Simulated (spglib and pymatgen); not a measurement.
# PrNiSnH2 in P6₃/mmc

Space group P6₃/mmc (No. 194); a = 4.4113 Å, b = 4.4113 Å, c = 8.5663 Å, α = 90.00°, β = 90.00°, γ = 120.00°

| atom | site | symmetry | x | y | z |
|---|---|---|---|---|---|
| Pr | 2a | -3m. | 0.0000 | 0.0000 | 0.0000 |
| Ni | 2d | -6m2 | 0.6667 | 0.3333 | 0.2500 |
| Sn | 2c | -6m2 | 0.3333 | 0.6667 | 0.2500 |
| H | 4f | 3m. | 0.6667 | 0.3333 | 0.0635 |

In the conventional cell, repeated periodically, the Pr atom at (0.0000, 0.0000, 0.0000) of the first cell is removed; no atom relaxes.

Q: Which space group has the crystal after this change?

A: Trigonal, point group -3m (order 12, from 24), Pearson symbol hP9. Geometry alone; nothing is said of energy. Sites in one of the equivalent settings:

Space group P-3m1 (No. 164); a = 4.4113 Å, b = 4.4113 Å, c = 8.5663 Å, α = 90.00°, β = 90.00°, γ = 120.00°

```csv
atom,site,symmetry,x,y,z
Pr,1b,-3m.,0.0000,0.0000,0.5000
Ni,2d,3m.,0.6667,0.3333,0.2500
Sn,2d,3m.,0.3333,0.6667,0.2500
H,2d,3m.,0.6667,0.3333,0.4365
H,2d,3m.,0.6667,0.3333,0.0635
```

The structure is the DFT-relaxed one (GGA, GGA+U or r2SCAN) of Materials Project entry mp-510581. (spglib and pymatgen; tolerance 0.01 Å.)
